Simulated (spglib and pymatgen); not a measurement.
# CeCo9Si4 in I4/mcm

Space group I4/mcm (No. 140); a = b = 7.732 Å, c = 11.459 Å, α = β = γ = 90.00°

```
atom  site  symmetry       x       y       z
----  ----  --------  ------  ------  ------
Ce      4a       422  0.0000  0.0000  0.2500
Co     16k       m..  0.1998  0.0693  0.0000
Co     16l       ..m  0.3704  0.1296  0.1807
Co      4d      m.mm  0.0000  0.5000  0.0000
Si     16l       ..m  0.1697  0.3303  0.1210
```

### Question
Decompose the zone-centre vibrations into irreducible representations and say which are IR or Raman active.

### Answer
Point group 4/mmm, 28 atoms in the primitive cell, 84 modes. Γ = 6A1g + 5A2g + 4B1g + 6B2g + 9Eg + 3A1u + 7A2u + 6B1u + 3B2u + 13Eu. Acoustic: A2u + Eu. IR active: 6A2u + 12Eu. Raman active: 6A1g + 4B1g + 6B2g + 9Eg. Silent: 5A2g + 3A1u + 6B1u + 3B2u. (Labels as in phonopy's character tables, standard setting.)

### Question
State what symmetry allows for the dielectric, piezoelectric and elastic tensors.

### Answer
| Property | Result |
|---|---|
| Point group | 4/mmm |
| Centre of inversion | yes |
| Chiral (Sohncke) group | no |
| Spontaneous polarisation | forbidden |
| Dielectric tensor | 2 independent; non-zero ε11, ε22, ε33 |
| Piezoelectric tensor | all zero |
| Elastic tensor | 6 independent; non-zero C11, C12, C13, C22, C23, C33, C44, C55, C66 |

(Cartesian frame: a along x, b in the xy plane; Voigt indices.)

Coordinates from mp-1193469 of the Materials Project (computed, not measured). Analysis: spglib and pymatgen, 0.01 Å.
